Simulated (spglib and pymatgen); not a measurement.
**Li$_{6}$Tb$_{2}$O$_{7}$ in P2₁/c**

Space group P2₁/c (No. 14); a = 5.6159 Å, b = 6.2707 Å, c = 10.8505 Å, α = 90.00°, β = 109.50°, γ = 90.00°

```csv
atom,site,symmetry,x,y,z
Li,4e,1,0.1555,0.4909,0.1148
Li,4e,1,0.7788,0.2436,0.1342
Li,4e,1,0.1979,0.2898,0.3505
Tb,4e,1,0.2756,0.0122,0.1334
O,4e,1,0.0231,0.7527,0.0051
O,4e,1,0.4546,0.3184,0.2139
O,4e,1,0.0292,0.0190,0.2585
O,2b,-1,0.5000,0.5000,0.5000
```

**Question.** Do the factor-group analysis of the Γ-point phonons.

**Answer.** Point group 2/m, 30 atoms in the primitive cell, 90 modes. Γ = 21Ag + 21Bg + 24Au + 24Bu. Acoustic: Au + 2Bu. IR active: 23Au + 22Bu. Raman active: 21Ag + 21Bg. Silent: none. (Labels as in phonopy's character tables, standard setting.)

**Question.** Can this crystal be polar, piezoelectric or chiral, and how many independent tensor components has it?

**Answer.** 
```
Quantity                                                                                                     Value
------------------------  ----------------------------------------------------------------------------------------
Point group                                                                                                    2/m
Centre of inversion                                                                                            yes
Chiral (Sohncke) group                                                                                          no
Spontaneous polarisation                                                                                 forbidden
Dielectric tensor                                                       4 independent; non-zero ε11, ε22, ε33, ε13
Piezoelectric tensor                                                                                      all zero
Elastic tensor            13 independent; non-zero C11, C12, C13, C15, C22, C23, C25, C33, C35, C44, C46, C55, C66
```

(Cartesian frame: b along y, a along x; Voigt indices.)

The structure is the DFT-relaxed one (GGA, GGA+U or r2SCAN) of Materials Project entry mp-562387. Worked out with spglib and pymatgen to 0.01 Å.
